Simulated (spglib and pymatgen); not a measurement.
**Ba3NaN: a form to analyse**

```
Ba3NaN
1.0
    8.54339     0.00000     0.00000
   -4.27170     7.39879     0.00000
    0.00000     0.00000     6.98640
Na Ba N
2 6 2
Direct
  0.33333   0.66667   0.25000
  0.66667   0.33333   0.75000
  0.71338   0.85669   0.75000
  0.28662   0.14331   0.25000
  0.85669   0.71338   0.25000
  0.14331   0.28662   0.75000
  0.14331   0.85669   0.75000
  0.85669   0.14331   0.25000
  0.00000   0.00000   0.00000
  0.00000   0.00000   0.50000
```

Task: Compute the reciprocal basis b1, b2, b3 (a_i·b_j = 2π δ_ij).

Result: rows in 1/Å:
```
0.7354  0.4246  0.0000
0.0000  0.8492  0.0000
0.0000  0.0000  0.8993
```

Zone volume 0.5617 Å⁻³.

Task: Reduce the Γ-centred 6×6×6 Monkhorst–Pack mesh by symmetry and time reversal: how many points are left?

Result: 28 of 216.

Structure: Materials Project mp-8868, relaxed with DFT. Analysis: spglib and pymatgen, 0.01 Å.
